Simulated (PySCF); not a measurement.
Gas-phase reaction: 4 AlCH₃ + Al₂H₆ ⇌ 2 C₂H₆ + 6 AlH

Computed with PySCF and rigid-rotor harmonic-oscillator thermochemistry at 1 bar. † marks an energy on the PBE0/def2-TZVP geometry and frequencies; other levels use their own. 6-31G* has spherical d functions here. All species are closed-shell singlets. AlCH₃, Al₂H₆: computed as isolated molecules; such fragments, hydroxides, amides, oligomers or adducts are transient or little studied in the gas.

M06-2X/def2-TZVP† gives ΔH°(298 K) = 503 kJ.

Question: What do r2SCAN/def2-TZVP†, HF/def2-TZVP†, HF/6-31G* give?

Answer: r2SCAN/def2-TZVP†: 565 kJ; HF/def2-TZVP†: 389 kJ; HF/6-31G*: 352 kJ. For scale, ΔH°(298 K) is 503 kJ at this level, 487 kJ at ωB97M-V/def2-TZVP†, and runs from 352 to 587 kJ over the 19 levels computed.
